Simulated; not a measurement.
Output of an unnamed-code run (abridged):

```
WARN dft: RAYON_NUM_THREADS=1 ignored (pool sized by the plan → 1); use --threads N
Pseudopotentials: kind: paw
Pseudopotential: Al, paw, valence charge 3
Pseudopotential: Co, paw, valence charge 17
Pseudopotential: Si, paw, valence charge 4
Crystal: 20 atoms, lattice volume = 258.869 Å³
Basis set: ecut = 420.4159175005146 eV, 5089 PW (Γ)
Bands: 96, of which v1, the nominal top of the filled ones, is band 76 counted from 1 (75 counted from 0)
Symmetry: 1 space group operations
Space group: P1 (ITA 1), of the structure as read, at distance tolerance 6.4e-5 Å
k-points: 14 of 27 (time reversal used)
PAW frozen core: Al, regenerated for the run's functional, and the local potential with it
PAW frozen core: Co, regenerated for the run's functional, and the local potential with it
PAW frozen core: Si, regenerated for the run's functional, and the local potential with it
Initial density: superposition of atomic densities (neutral atoms: chi_scale 0, normalization atom), corrected by the library's trained network
Initial wavefunctions: pseudopotential atomic-orbital guess
Eigensolver: davidson
Functional: x = slater, c = lda
SCF iter   1: F=—  HF=-38332.905616 eV  |F-HF|=—  |Δ(HF+E_count)|=         —  Δρ=1.50e-2  dr2=6.75e-1  ethr=1.77e-3  ⟨swp⟩=6.1  Hψ=5412  notcnv=0
all-band conjugate gradients solve this SCF's bands
preconditioner: auto → Kerker (q_TF=auto, 2.497 Å⁻¹)
SCF iter   2: F=—  HF=-38332.859839 eV  |F-HF|=—  |Δ(HF+E_count)|=   4.58e-2  S|Δr|=    0.00e0  Δρ=4.98e-3  dr2=1.01e-1  ethr=4.44e-4  ⟨swp⟩=1.0  Hψ=1554  notcnv=0
SCF iter   3: F=—  HF=-38332.840786 eV  |F-HF|=—  |Δ(HF+E_count)|=   1.91e-2  S|Δr|=    0.00e0  Δρ=2.72e-3  dr2=2.64e-2  ethr=6.64e-5  ⟨swp⟩=2.1  Hψ=1895  notcnv=0
SCF iter   4: F=—  HF=-38332.837472 eV  |F-HF|=—  |Δ(HF+E_count)|=   3.31e-3  S|Δr|=    0.00e0  Δρ=4.09e-4  dr2=6.74e-4  ethr=1.74e-5  ⟨swp⟩=2.5  Hψ=1808  notcnv=0
SCF iter   5: F=—  HF=-38332.837279 eV  |F-HF|=—  |Δ(HF+E_count)|=   1.93e-4  S|Δr|=    0.00e0  Δρ=3.23e-4  dr2=2.30e-4  ethr=4.44e-7  ⟨swp⟩=2.1  Hψ=1900  notcnv=0
SCF iter   6: F=—  HF=-38332.837247 eV  |F-HF|=—  |Δ(HF+E_count)|=   3.15e-5  S|Δr|=    0.00e0  Δρ=8.34e-5  dr2=1.47e-5  ethr=1.51e-7  ⟨swp⟩=2.0  Hψ=1504  notcnv=0
SCF iter   7: F=—  HF=-38332.837042 eV  |F-HF|=—  |Δ(HF+E_count)|=   2.05e-4  S|Δr|=    0.00e0  Δρ=4.56e-5  dr2=3.86e-6  ethr=9.69e-9  ⟨swp⟩=2.0  Hψ=2201  notcnv=0
SCF iter   8: F=—  HF=-38332.837042 eV  |F-HF|=—  |Δ(HF+E_count)|=   3.83e-7  S|Δr|=    0.00e0  Δρ=1.14e-5  dr2=2.57e-7  ethr=2.54e-9  ⟨swp⟩=2.2  Hψ=1556  notcnv=0
SCF iter   9: F=-38332.837042 eV  HF=-38332.837042 eV  |F-HF|=2.67e-8  |Δ(HF+E_count)|=   3.84e-8  S|Δr|=    0.00e0  Δρ=3.32e-6  dr2=2.65e-8  ethr=6.58e-11  ⟨swp⟩=10.8  Hψ=5811  notcnv=0
SCF 1 converged in 9 iterations: F = -38332.837042 eV  dr2 = 2.65e-8
SCF converged after 9 iterations
Stability not checked (fill_not_monotonic)
Free energy (F): -38332.837042 eV
Harris-Foulkes:  -38332.837042 eV  (|F-HF|=2.67e-8)
Internal energy: -38332.837356 eV  (E = F + TS)
E sigma→0 (E₀):  -38332.837120 eV
Entropy (-TS):   0.000315 eV (0.016 meV/atom)
Fermi energy:    12.158542 eV
Step filling:    the computed levels leave a gap of 0.0336 eV = 0.1 smearing widths
--- Per-component energies (eV) ---
  E_band       = -1778.447826
  E_kinetic    = 3264.102112
  E_local      = -25984.886683  (includes V_loc(G=0)·N_el)
  E_nonlocal   = 3031.102341
  E_hartree    = 11369.807419
  E_xc         = -1650.690579
  E_vxc        = -1820.458198  (∫ρ·V_xc dr)
  E_paw        = -15275.428146  (= ΣΔE_a)
  E_vpaw       = -3007.901314  (= ΣTr[D̂ρ^β])
  E_aug_tail   = 0.000214  (compensation charges beyond the density's cutoff)
  E_ewald      = -13090.362483
  E_core_change = 3.518449  (= ΣΔE_core)
  E_smearing   = 0.000315  (= −TS)
  E_closure    = -0.000000  (closes the sum)
  Σ components = -38332.837042   (vs F -38332.837042, Δ=0.00e0)
--- Forces (eV/Å), atoms counted from 1 ---
  atom   1  Al     0.59628071     0.34232589    -0.04921539
  atom   2  Al     0.18416361     0.49910857     0.32217596
  atom   3  Al    -0.60109224    -0.85879386    -0.68807095
  atom   4  Al    -0.28268341     0.74011650     0.19891335
  atom   5  Al    -1.05645567    -0.06706955     0.37812871
  atom   6  Al    -0.29987310     0.03967477    -0.96839627
  atom   7  Co     1.00653073     1.06755965    -1.22089902
  atom   8  Co    -0.17302050    -0.39406142    -0.68892092
  atom   9  Co    -0.78008938     0.03967144    -0.32278333
  atom  10  Co    -0.58404118     0.72926285     3.05170560
  atom  11  Co    -0.33609716    -0.69141163    -1.61492333
  atom  12  Co     0.45661616    -0.31027152     0.25464705
  atom  13  Si     0.60524626    -0.94497096     0.64563757
  atom  14  Si     0.14072293    -0.66416889    -0.55686011
  atom  15  Si     0.02510392     0.77569960     1.07579255
  atom  16  Si     0.34897494     0.13647324    -0.91576175
  atom  17  Si     1.40389117     0.43259262    -0.38387458
  atom  18  Si    -0.14683057    -0.93265387     1.30031043
  atom  19  Si    -0.98711400    -1.14533520     1.63463818
  atom  20  Si     0.47974961     1.20625110    -1.45226422
  max |Σ_I F_I| component: 2.05e-5 eV/Å
--- Stress (GPa, compression-positive) ---
       -1.584497       0.945264      -0.444143
        0.945264      -1.554465      -1.428239
       -0.444143      -1.428239      -0.348064
  P = ⅓ Tr σ = -1.1623 GPa (-11.623 kbar)
  The stress holds the Pulay correction. Without it, at fixed plane waves, as pw.x and ABINIT print it: P = -1.2758 GPa
--- Band table (eV; the first three rows and the last of 14) ---
  k-point 0: bands = ["-82.1998", "-81.9910", "-81.9304", "-81.9155", "-81.8242", "-81.8018", "-46.0216", "-45.9413", "-45.8726", "-45.7837", "-45.7763", "-45.7198", "-45.7112", "-45.6705", "-45.6368", "-45.6334", "-45.6283", "-45.6030", "-45.5877", [...]
  k-point 1: bands = ["-82.1998", "-81.9910", "-81.9304", "-81.9154", "-81.8242", "-81.8018", "-46.0216", "-45.9413", "-45.8726", "-45.7837", "-45.7763", "-45.7198", "-45.7112", "-45.6705", "-45.6368", "-45.6334", "-45.6283", "-45.6030", "-45.5877", [...]
  k-point 2: bands = ["-82.1998", "-81.9910", "-81.9304", "-81.9154", "-81.8242", "-81.8018", "-46.0216", "-45.9413", "-45.8726", "-45.7837", "-45.7763", "-45.7198", "-45.7112", "-45.6705", "-45.6368", "-45.6334", "-45.6283", "-45.6030", "-45.5877", [...]
  k-point 13: bands = ["-82.1998", "-81.9910", "-81.9304", "-81.9154", "-81.8242", "-81.8018", "-46.0216", "-45.9413", "-45.8726", "-45.7837", "-45.7763", "-45.7198", "-45.7112", "-45.6705", "-45.6368", "-45.6334", "-45.6283", "-45.6030", [...]
```

The structure:

```xyz
20
Lattice="-4.0149 4.0149 4.0149 4.0149 -4.0149 4.0149 4.0149 4.0149 -4.0149" Properties=species:S:1:pos:R:3 pbc="T T T"
Al     1.9793    -0.1026     4.0109
Al     2.0020     3.9430    -0.0412
Al     0.0482     2.0875     4.2205
Al     4.0294     1.9480    -0.0877
Al     4.1763     0.0721     1.9597
Al     0.0322     3.9206     2.0947
Co     2.6274    -0.0049     0.0468
Co     5.3557     0.0114     0.0586
Co     0.0190     2.6966    -0.0125
Co     0.0181     5.2897    -0.2021
Co     0.0149     0.0688     2.8020
Co    -0.0623     0.0223     5.3468
Si     1.2719     1.4366     1.2495
Si     2.6841     2.7468     2.7644
Si    -1.2518     1.2257     1.2656
Si    -2.7376     2.7322     2.7330
Si     2.6471     2.6492    -2.6961
Si     1.2717     1.3574    -1.4169
Si     1.3136    -1.1897     1.1709
Si     2.6651    -2.8064     2.8372
```

Reconstruct the input of this run.

Other spellings and defaults could give the same log, and not every line can be read from it. The input that was run (DFT, LDA (PW92), plane waves, default PAW files made with PBE):

Input for the unnamed code:
```yaml
crystal:
  lattice:
    - [-4.014885, 4.014885, 4.014885]
    - [4.014885, -4.014885, 4.014885]
    - [4.014885, 4.014885, -4.014885]
  atoms:
    - { symbol: Al, position: [0.486721, 0.745996, 0.233712] }
    - { symbol: Al, position: [0.485921, 0.244199, 0.740372] }
    - { symbol: Al, position: [0.785581, 0.531609, 0.265965] }
    - { symbol: Al, position: [0.231672, 0.490882, 0.744401] }
    - { symbol: Al, position: [0.253032, 0.764149, 0.529078] }
    - { symbol: Al, position: [0.749122, 0.264873, 0.492266] }
    - { symbol: Co, position: [0.005222, 0.333038, 0.326594] }
    - { symbol: Co, position: [0.008718, 0.674272, 0.668396] }
    - { symbol: Co, position: [0.334273, 0.000806, 0.338189] }
    - { symbol: Co, position: [0.633597, -0.022916, 0.661017] }
    - { symbol: Co, position: [0.357516, 0.350801, 0.010415] }
    - { symbol: Co, position: [0.668648, 0.658122, -0.004979] }
    - { symbol: Si, position: [0.334516, 0.314012, 0.337311] }
    - { symbol: Si, position: [0.686344, 0.678542, 0.676348] }
    - { symbol: Si, position: [0.310262, 0.001717, -0.003245] }
    - { symbol: Si, position: [0.680614, -0.000571, -0.000670] }
    - { symbol: Si, position: [-0.005843, -0.006107, 0.659577] }
    - { symbol: Si, position: [-0.007410, -0.018072, 0.327418] }
    - { symbol: Si, position: [-0.002348, 0.309404, 0.015424] }
    - { symbol: Si, position: [0.003844, 0.685245, -0.017589] }
basis:
  ecutwfc: 30.9 Ry
kpoints:
  mp_grid:
    grid: [3, 3, 3]
hamiltonian:
  xc: lda
  pseudopotentials:
    kind: paw
scf:
  occupations:
    method: methfessel_paxton
    width: 0.02 Ry
output:
  forces: true
  eigenvalues: true
  stress: true
```

The starting cell comes from a database of computed structures (which also holds hypothetical and non-ambient phases and stackings), without a prior relaxation at this level. Its atoms were displaced at random from the sites of space group no. 229. Spin polarisation is off. Forces in this geometry exceed 1 eV/Å. The unnamed code's pressure includes its estimate of the finite-basis (Pulay) stress.

The unnamed code is a first-principles code.
